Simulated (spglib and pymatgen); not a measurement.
Total pair distribution g(r) of the ideal crystal, all pairs weighted alike, broadened by a Gaussian of σ = 0.08 Å:

(r (Å), g(r)): (2.5, 0.00); (2.6, 0.02); (2.7, 0.46); (2.8, 2.28); (2.9, 3.45); (3.0, 2.77); (3.1, 1.79); (3.2, 2.06); (3.3, 0.83); (3.4, 0.07); (3.5, 0.00); (3.6, 0.00); (3.7, 0.02); (3.8, 0.28); (3.9, 0.70); (4.0, 0.67); (4.1, 1.33); (4.2, 2.56); (4.3, 4.58); (4.4, 3.67); (4.5, 0.86); (4.6, 0.06); (4.7, 0.00); (4.8, 0.02); (4.9, 0.32); (5.0, 1.05); (5.1, 1.31); (5.2, 1.70); (5.3, 1.54); (5.4, 0.90); (5.5, 0.25); (5.6, 0.04); (5.7, 0.16); (5.8, 0.40); (5.9, 0.60); (6.0, 0.89)

Q: Pick the candidate that matches the pair distribution.
A) PtSe2, P-3m1 (No. 164), a = b = 3.7173 Å, c = 5.8201 Å, α = β = 90.00°, γ = 120.00°
B) Bi4Se3, R-3m, hexagonal axes (No. 166), a = b = 4.2852 Å, c = 41.6505 Å, α = β = 90.00°, γ = 120.00°
C) BiSe, P-3m1 (No. 164), a = b = 4.2276 Å, c = 24.1473 Å, α = β = 90.00°, γ = 120.00°
D) Bi3Se4, R-3m, hexagonal axes (No. 166), a = b = 4.3316 Å, c = 38.9826 Å, α = β = 90.00°, γ = 120.00°

A: D, Bi3Se4, R-3m, hexagonal axes (No. 166), a = b = 4.3316 Å, c = 38.9826 Å, α = β = 90.00°, γ = 120.00°

Other candidates: Bi4Se3, DFT-relaxed, Materials Project mp-27607; PtSe2, DFT-relaxed, Materials Project mp-1115; BiSe, DFT-relaxed, Materials Project mp-27902.

Structure: Materials Project mp-542615, relaxed with DFT. Worked out with spglib and pymatgen to 0.01 Å.
